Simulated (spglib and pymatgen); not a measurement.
BaEuFe2O5: tetragonal, a = 3.9861 Å, b = 3.9861 Å, c = 7.7399 Å, α = 90.00°, β = 90.00°, γ = 90.00°.

Give the spacings of the planes (3 -1 1) and (-2 2 1) and the angle between them.

d(3 -1 1) = 1.244 Å, d(-2 2 1) = 1.386 Å, angle between normals 147.1°; both lie in the zone [-3 -5 4].

Give the spacings of the planes (121) and (3 -2 2) and the angle between them.

d(121) = 1.737 Å, d(3 -2 2) = 1.063 Å, angle between normals 93.1°; both lie in the zone [6 1 -8].

Compute d for (313) and (1 1 -2) and their interplanar angle.

d(313) = 1.133 Å, d(1 1 -2) = 2.278 Å, angle between normals 67.0°; both lie in the zone [-5 9 2].

Coordinates from mp-656144 of the Materials Project (computed, not measured). Analysis: spglib and pymatgen, 0.01 Å.
